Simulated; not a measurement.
Species: AlSi58H60 (central Si replaced) (charge 0, multiplicity 2).

### Question
Give a relaxed geometry from PBE-D3(BJ)/def2-SVP.

### Answer
the end point of this relaxation.
Z-matrix (Å, degrees):
```
Al
Si 1 2.4121
Si 2 2.3476 1 110.56
Si 2 2.3505 3 110.93 1 119.93
Si 2 2.3516 3 110.79 4 120.80
Si 4 2.3611 2 106.77 3 -60.41
H 6 1.5128 4 109.60 2 -177.65
Si 6 2.3523 7 109.99 4 121.11
H 8 1.5032 6 110.56 7 53.72
H 8 1.5036 9 107.14 6 119.82
H 9 2.0103 8 150.58 10 -177.17
Si 11 1.5020 9 118.62 8 -3.16
H 12 1.5111 11 107.48 9 -177.61
H 10 2.0219 8 155.52 9 -176.56
Si 14 1.5033 10 115.86 8 -3.19
H 15 1.5117 14 107.11 10 -178.68
Si 8 2.3518 9 111.17 11 -57.78
H 17 1.5126 8 109.97 9 -57.94
Si 5 2.3617 2 106.86 3 60.24
H 19 1.5130 5 109.52 2 177.78
Si 19 2.3519 20 109.94 5 -121.14
H 21 1.5031 19 110.49 20 -54.07
H 21 1.5035 22 107.09 19 -119.91
H 22 2.0108 21 151.19 23 177.11
Si 24 1.5019 22 118.19 21 3.14
H 25 1.5112 24 107.44 22 177.59
H 23 2.0234 21 154.98 22 176.02
Si 27 1.5033 23 116.17 21 3.87
H 28 1.5116 27 107.11 23 178.39
Si 21 2.3518 22 111.06 24 57.71
H 30 1.5127 21 109.90 22 58.45
Si 5 2.3624 2 109.37 3 -60.38
H 32 1.5122 5 110.99 2 178.85
Si 19 2.3626 20 106.72 21 -118.58
Si 34 2.3624 19 108.87 20 -58.91
H 35 1.5130 34 106.77 19 58.82
Si 35 2.3518 36 109.97 34 -118.66
H 37 1.5031 35 110.50 36 54.09
H 37 1.5036 38 107.11 35 119.89
H 38 2.0114 37 151.00 39 -177.00
Si 40 1.5020 38 118.37 37 -3.39
H 41 1.5110 40 107.45 38 -177.41
H 39 2.0205 37 155.12 38 -176.16
Si 43 1.5033 39 116.14 37 -3.70
H 44 1.5117 43 107.13 39 -178.51
Si 37 2.3518 38 111.07 40 -57.58
H 46 1.5127 37 109.92 38 -58.39
Si 35 2.3610 36 109.48 34 120.25
Si 48 2.3526 35 106.94 36 -177.79
Si 49 2.3475 48 110.74 35 -60.21
Si 49 2.3511 50 111.07 46 -178.25
Si 51 2.3615 49 106.79 50 60.38
H 52 1.5127 51 109.62 49 177.84
Si 52 2.3522 53 110.00 51 -121.13
H 54 1.5033 52 110.54 53 -53.92
H 54 1.5036 55 107.08 52 -119.70
H 55 2.0100 54 150.81 56 177.45
Si 57 1.5021 55 118.41 54 2.85
H 58 1.5112 57 107.45 55 177.66
H 56 2.0231 54 155.19 55 177.01
Si 60 1.5033 56 116.02 54 2.68
H 61 1.5117 60 107.09 56 178.80
Si 54 2.3522 55 111.07 57 58.14
H 63 1.5127 54 109.89 55 58.19
Si 52 2.3622 53 106.84 54 -118.73
Si 51 2.3626 49 109.34 50 -60.14
H 66 1.5122 51 110.97 49 178.60
Si 4 2.3628 2 109.38 3 60.18
H 68 1.5122 4 111.01 2 -178.76
Si 12 2.3631 11 113.85 9 65.14
H 70 1.5120 12 110.19 11 45.82
Si 3 2.3632 2 108.81 4 -60.37
H 72 1.5123 3 111.29 2 -179.95
Si 58 2.3634 57 113.95 55 -65.13
H 74 1.5117 58 110.04 57 -45.91
Si 48 2.3634 49 109.37 50 60.41
H 76 1.5123 48 110.92 49 -178.90
Si 50 2.3636 49 108.79 51 60.28
H 78 1.5123 50 111.26 49 -179.75
Si 41 2.3637 40 113.83 38 65.32
H 80 1.5119 41 110.11 40 45.93
Si 25 2.3639 24 113.91 22 -65.19
H 82 1.5118 25 110.06 24 -45.88
Si 65 2.3641 52 112.49 53 175.56
Si 84 2.3406 65 109.77 52 178.57
Si 84 2.3410 85 114.16 17 179.97
Si 85 2.3593 84 107.75 86 59.37
H 87 1.5120 85 109.39 84 -177.25
Si 87 2.3566 88 109.68 85 -120.29
H 89 1.5035 87 109.50 88 -59.06
H 89 1.5036 90 106.77 87 -118.89
H 91 2.0184 89 151.31 90 179.41
Si 92 1.5026 91 117.85 89 0.73
H 93 1.5113 92 107.28 91 179.75
H 90 2.0189 89 153.26 91 179.62
Si 95 1.5026 90 116.44 89 0.45
H 96 1.5114 95 107.23 90 179.83
Si 89 2.3567 90 109.55 95 60.76
H 98 1.5119 89 109.64 90 58.98
Si 98 2.3597 99 109.49 86 -119.75
Si 100 2.3406 98 107.41 99 -177.53
Si 101 2.3411 100 114.11 98 59.97
Si 12 2.3656 11 114.17 9 -60.67
H 103 1.5129 12 109.77 11 -44.95
Si 41 2.3657 40 114.16 38 -60.55
H 105 1.5129 41 109.65 40 -45.00
Si 76 2.3664 77 109.46 44 -108.77
H 107 1.5032 76 113.50 77 -47.25
H 107 1.5115 108 107.31 76 -116.95
H 108 2.0338 107 117.39 109 179.88
Si 110 1.5038 108 153.34 107 0.44
H 111 1.5039 110 107.25 108 179.60
H 112 2.0332 111 153.26 110 179.49
Si 113 1.5031 112 117.42 111 0.72
H 114 1.5114 113 107.31 112 179.68
Si 111 2.3526 110 110.32 108 59.41
H 116 1.5129 111 109.70 110 59.17
Si 111 2.3527 110 110.28 108 -60.18
H 118 1.5129 111 109.74 110 -59.12
```
